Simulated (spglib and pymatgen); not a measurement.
An unreduced description of a crystal follows.

```xyz
8
Lattice="3.8086 -1.9042 7.0654 3.3956 2.6100 2.0835 -2.5589 3.9427 -0.7685" Properties=species:S:1:pos:R:3 pbc="T T T"
Ir     1.2385     5.6749     2.3153
Ir     3.1428     4.7228     5.8479
V      1.6691     3.0511     2.1786
V      3.3642     0.4608     5.3826
V      2.0847     2.4322     4.9983
V     -0.0287     1.7461     1.1369
V      1.5631     0.2844     3.0953
V      3.8858     2.6086     7.2855
```

Question: Find the space group, the conventional cell and the occupied Wyckoff positions.

Answer: Cubic, point group m-3m, Pearson symbol cP8, A15 (Cr3Si type) structure; the primitive cell holds 8 atoms. Sites, in one of the equivalent choices of origin:

Space group Pm-3n (No. 223); a = b = c = 4.763 Å, α = β = γ = 90.00°

```csv
atom,site,symmetry,x,y,z
V,6c,-4m.2,0.0000,0.5000,0.2500
Ir,2a,m-3.,0.0000,0.0000,0.0000
```

The structure is the DFT-relaxed one (GGA, GGA+U or r2SCAN) of Materials Project entry mp-2006. Analysis: spglib and pymatgen, 0.01 Å.
